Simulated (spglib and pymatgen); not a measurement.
Dy3Ni19B10: one structure

Space group C2/m (No. 12); a = 13.1046 Å, b = 8.6970 Å, c = 5.7557 Å, α = γ = 90.00°, β = 91.32°

```csv
atom,site,symmetry,x,y,z
Dy,2a,2/m,0.0000,0.0000,0.0000
Dy,4i,m,0.3746,0.0000,0.6144
Ni,2c,2/m,0.5000,0.5000,0.5000
Ni,4i,m,0.3779,0.0000,0.1270
Ni,4i,m,0.1629,0.0000,0.7032
Ni,4i,m,0.1821,0.0000,0.2712
Ni,8j,1,0.2812,0.2361,0.3021
Ni,8j,1,0.1275,0.2497,0.0737
Ni,8j,1,0.0298,0.2591,0.6988
B,4g,2,0.0000,0.3836,0.0000
B,8j,1,0.2540,0.3969,0.0256
B,8j,1,0.1179,0.1827,0.4308
```

Primitive lattice vectors (Å):
```
 6.5523  -4.3485   0.0000
 6.5523   4.3485   0.0000
-0.1322   0.0000   5.7541
```

Problem. Give the reciprocal lattice vectors (with 2π) and the volume of the Brillouin zone.

Solution. rows in 1/Å:
```
 0.4795  -0.7225   0.0110
 0.4795   0.7225   0.0110
 0.0000   0.0000   1.0919
```

Zone volume 0.7565 Å⁻³.

Problem. How many irreducible k-points remain of a Γ-centred 6×6×8 mesh, with time reversal?

Solution. 89 of 288.

Coordinates from mp-1197227 of the Materials Project (computed, not measured). By spglib and pymatgen, symprec 0.01 Å.
